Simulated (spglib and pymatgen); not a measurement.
## Rb₅(FeO₂)₃ structure problem

Space group I-42d (No. 122); a = b = 8.612 Å, c = 14.845 Å, α = β = γ = 90.00°

```
atom  site  symmetry       x       y       z
----  ----  --------  ------  ------  ------
Rb      4a      -4..  0.0000  0.0000  0.0000
Rb      8c       2..  0.0000  0.0000  0.2451
Rb      8d       .2.  0.2880  0.2500  0.1250
Fe      8d       .2.  0.2500  0.2580  0.3750
Fe      4b      -4..  0.0000  0.0000  0.5000
O      16e         1  0.0821  0.1566  0.4261
O       8d       .2.  0.0318  0.7500  0.1250
```

Primitive lattice vectors (Å):
```
-4.3059   4.3059   7.4223
 4.3059  -4.3059   7.4223
 4.3059   4.3059  -7.4223
```

Give the reciprocal lattice vectors (with 2π) and the volume of the Brillouin zone.

rows in 1/Å:
```
0.0000  0.7296  0.4233
0.7296  0.0000  0.4233
0.7296  0.7296  0.0000
```

Zone volume 0.4506 Å⁻³.

How many irreducible k-points remain of a Γ-centred 7×7×7 mesh, with time reversal?

40 of 343.

Structure: Materials Project mp-1193332, relaxed with DFT. (spglib and pymatgen; tolerance 0.01 Å.)
